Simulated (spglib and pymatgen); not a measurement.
Space group P-3m1 (No. 164); a = b = 5.684 Å, c = 7.260 Å, α = β = 90.00°, γ = 120.00°

```json
[
 {"atom": "K", "site": "2d", "symmetry": "3m.", "x": "0.6667", "y": "0.3333", "z": "0.3357"},
 {"atom": "Na", "site": "1b", "symmetry": "-3m.", "x": "0.0000", "y": "0.0000", "z": "0.5000"},
 {"atom": "Na", "site": "1a", "symmetry": "-3m.", "x": "0.0000", "y": "0.0000", "z": "0.0000"},
 {"atom": "S", "site": "2d", "symmetry": "3m.", "x": "0.3333", "y": "0.6667", "z": "0.2155"},
 {"atom": "O", "site": "6i", "symmetry": ".m.", "x": "0.1901", "y": "0.3802", "z": "0.2886"},
 {"atom": "O", "site": "2d", "symmetry": "3m.", "x": "0.3333", "y": "0.6667", "z": "0.0138"}
]
```

### Question
Generate every atomic position in the conventional cell.

### Answer
14 atoms, in fractional coordinates:

```tsv
atom	x	y	z
K	0.3333	0.6667	0.6643
K	0.6667	0.3333	0.3357
Na	0.0000	0.0000	0.5000
Na	0.0000	0.0000	0.0000
S	0.3333	0.6667	0.2155
S	0.6667	0.3333	0.7845
O	0.1901	0.3802	0.2886
O	0.1901	0.8099	0.2886
O	0.3802	0.1901	0.7114
O	0.6198	0.8099	0.2886
O	0.8099	0.1901	0.7114
O	0.8099	0.6198	0.7114
O	0.3333	0.6667	0.0138
O	0.6667	0.3333	0.9862
```

The structure is the DFT-relaxed one (GGA, GGA+U or r2SCAN) of Materials Project entry mp-555552. Worked out with spglib and pymatgen to 0.01 Å.
